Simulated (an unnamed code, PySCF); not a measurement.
Molecule: NaH (charge 0, singlet). SMILES: [NaH]
Geometry: optimised at B3LYP-D3(BJ)/def2-TZVP (unnamed code).

Quantity: atomisation energy, in kcal/mol. Conventions: valence correlation only; non-relativistic; no spin-orbit coupling; 6-311+G** with 5d, 6d on Na to Ar in the unnamed code; open shells spin-unrestricted; atomisation electronic, to ground-state atoms; six Cartesian d functions in 6-31G* and its kin unless marked 5d. CBS(X,Y): correlation extrapolated as X^-3; Hartree-Fock from the larger set. First-principles rows: single points at B3LYP-D3(BJ) geometries (unnamed code).

Coupled cluster (unnamed code) is a level with limits of its own, used here on species with T1 under 0.025 (0.045 for open shells) and stable references: CCSD(T)/CBS(def2-TZVPPD,def2-QZVPPD).

Value to compare with, CCSD(T)/CBS(def2-TZVPPD,def2-QZVPPD) (unnamed code): 45.3 kcal/mol.

```csv
level,program,atomisation energy (kcal/mol),difference
PBE/6-31G*,unnamed code,42.7,-2.6
PBE/def2-SVP,unnamed code,42.2,-3.1
PBE/6-311+G**,unnamed code,42.1,-3.2
B3LYP/6-31G*,unnamed code,45.4,0.1
B3LYP/cc-pVDZ,unnamed code,44.6,-0.7
M06-2X/6-31G* (5d),PySCF,43.7,-1.6
MP2/STO-3G,unnamed code,110.9,65.6
PBE0/def2-TZVPD,unnamed code,40.9,-4.4
M06-2X/def2-TZVPD,PySCF,44.6,-0.7
wB97M-V/def2-TZVPD,unnamed code,47.4,2.1
```

Among the 7 habitual levels, MP2/STO-3G lies farthest from CCSD(T)/CBS(def2-TZVPPD,def2-QZVPPD) (unnamed code) (65.6 kcal/mol); 2 of 7 lie above it, and their mean absolute difference is 11.0 kcal/mol, the median 2.6. One case shows no general order.

The levels are drawn from those run, B3LYP/6-31G* more often than the rest, none by its result; runs whose electronic state is in doubt are left out.
